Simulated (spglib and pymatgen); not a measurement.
Space group P-3 (No. 147); a = 5.536 Å, b = 5.536 Å, c = 7.473 Å, α = 90.00°, β = 90.00°, γ = 120.00°

```csv
atom,site,symmetry,x,y,z
K,1b,-3..,0.0000,0.0000,0.5000
V,2d,3..,0.3333,0.6667,0.2330
Fe,1a,-3..,0.0000,0.0000,0.0000
Ag,2d,3..,0.6667,0.3333,0.2280
O,2d,3..,0.3333,0.6667,0.4588
O,6g,1,0.2510,0.3288,0.1598
```

All Ag atoms are moved by 0.15 Å along [110], the rest is kept.

Task: Give the symmetry of the changed crystal and its independent sites.

Result: Triclinic, point group 1 (order 1, from 6), Pearson symbol aP14. Geometry alone; nothing is said of energy. Sites in one of the equivalent settings:

Space group P1 (No. 1); a = b = 5.536 Å, c = 7.473 Å, α = β = 90.00°, γ = 120.00°

| atom | site | symmetry | x | y | z |
|---|---|---|---|---|---|
| K | 1a | 1 | 0.0000 | 0.0000 | 0.5000 |
| V | 1a | 1 | 0.6667 | 0.3333 | 0.7670 |
| V | 1a | 1 | 0.3333 | 0.6667 | 0.2330 |
| Fe | 1a | 1 | 0.0000 | 0.0000 | 0.0000 |
| Ag | 1a | 1 | 0.6938 | 0.3604 | 0.2280 |
| Ag | 1a | 1 | 0.3604 | 0.6938 | 0.7720 |
| O | 1a | 1 | 0.6667 | 0.3333 | 0.5412 |
| O | 1a | 1 | 0.3333 | 0.6667 | 0.4588 |
| O | 1a | 1 | 0.3288 | 0.0778 | 0.8402 |
| O | 1a | 1 | 0.6712 | 0.9221 | 0.1598 |
| O | 1a | 1 | 0.7490 | 0.6712 | 0.8402 |
| O | 1a | 1 | 0.2510 | 0.3288 | 0.1598 |
| O | 1a | 1 | 0.9222 | 0.2509 | 0.8402 |
| O | 1a | 1 | 0.0778 | 0.7490 | 0.1598 |

Coordinates from mp-1103811 of the Materials Project (computed, not measured). (spglib and pymatgen; tolerance 0.01 Å.)
